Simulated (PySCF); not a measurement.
Homolysis of single bonds, series CF3-X. Gas-phase values, no solvent. One relaxed conformer stands for each flexible species; it need not be the lowest. Strings in code marks are SMILES.

These are PySCF with PBE-D3(BJ)/def2-TZVP // B3LYP-D3(BJ)/def2-TZVP values and carry that method's errors. All candidates: neutral, multiplicity 2. 

```
Item                              Value
-----------------------------  --------
highest occupied spin orbital  -5.71 eV
dipole moment                    0.27 D
```

### Question
Name which member has these values.
A) `F[C](F)Cl`
B) `[BH2]`
C) `[AlH2]`
D) `F[C](F)F`

### Answer
A, `F[C](F)Cl`. The others give `[BH2]`: -4.92 eV, 0.51 D; `[AlH2]`: -4.64 eV, 0.39 D; `F[C](F)F`: -6.10 eV, 0.13 D
